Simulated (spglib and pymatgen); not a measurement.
Pr(CoGe)2 in I4/mmm

```cif
data_Co4Ge4Pr2
_chemical_formula_sum 'Pr2 Co4 Ge4'
_space_group_name_H-M_alt 'I4/mmm'
_space_group_IT_number 139
_space_group_name_Hall '-I 4 2'
_cell_length_a 4.00306
_cell_length_b 4.00306
_cell_length_c 10.32230
_cell_angle_alpha 90.000
_cell_angle_beta 90.000
_cell_angle_gamma 90.000
loop_
_atom_site_label
_atom_site_type_symbol
_atom_site_symmetry_multiplicity
_atom_site_Wyckoff_symbol
_atom_site_fract_x
_atom_site_fract_y
_atom_site_fract_z
_atom_site_occupancy
Pr1 Pr 2 a 0.00000 0.00000 0.00000 1
Co1 Co 4 d 0.00000 0.50000 0.25000 1
Ge1 Ge 4 e 0.00000 0.00000 0.36567 1
```

Q: What layers does a cut along (001) meet, and what is the surface unit cell?

A: Surface mesh 4.003 Å × 4.003 Å, angle 90.0°, area 16.02 Å². The stacking repeats (up to a lateral shift) every 5.161 Å. Layers (atoms within 0.1 Å grouped), per mesh:

```csv
layer,height (Å),atoms,gap to next (Å)
1,0.00,Pr,1.39
2,1.39,Ge,1.19
3,2.58,Co2,1.19
4,3.77,Ge,1.39
```

Structure: Materials Project mp-4810, relaxed with DFT. Analysis: spglib and pymatgen, 0.01 Å.
